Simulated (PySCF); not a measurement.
Gas-phase reaction: AlH(CH3)2 + CH3C(CH3)2CH3 → Al(CH3)3 + 2 C2H5

Method: PySCF energies plus ideal-gas RRHO corrections (1 bar). S°(298 K) at PBE0/def2-TZVP differs from the NASA 1993 table for C2H5 (+9 J/mol/K); whether the harmonic model or the table's entry is off was not settled. † marks an energy on the PBE0/def2-TZVP geometry and frequencies; other levels use their own. MP2 and CCSD(T) freeze the core. Open shells (unrestricted): C2H5 (multiplicity 2); the rest are closed-shell singlets. Methyl groups turn as free rotors in AlH(CH3)2, Al(CH3)3. AlH(CH3)2: computed as isolated molecules; such fragments, hydroxides, amides, oligomers or adducts are transient or little studied in the gas. MP2 isn't extrapolated to the basis-set limit; its ΔH°(298 K) is 377.3 kJ in def2-SVP and 367.1 kJ in def2-TZVPP. CCSD(T) isn't extrapolated to the basis-set limit. The harmonic model lacks anharmonicity and excited electronic states, which grow with temperature; levels with a mode under 35 cm⁻¹ are left out. Internal rotation in CH3C(CH3)2CH3, C2H5 is treated as a harmonic vibration of one conformer, which makes the entropy rough.

```
level              ΔE electronic, kJ  ΔH°(298 K), kJ  ΔS°(298 K), J/K  ΔG°(1200 K), kJ
-----------------  -----------------  --------------  ---------------  ---------------
BLYP/def2-TZVP†                  299             278              244              -17
CCSD(T)/def2-SVP†                381             360              244               65
M06-2X/def2-TZVP†                358             336              244               41
MP2/def2-SVP†                    399             377              244               82
MP2/def2-TZVPP†                  389             367              244               72
PBE/def2-TZVP†                   334             313              244               18
PBE0/def2-TZVP                   336             314              244               19
```
ΔH° is lowest at BLYP/def2-TZVP† and highest at MP2/def2-SVP†. No reference value is set beside these.
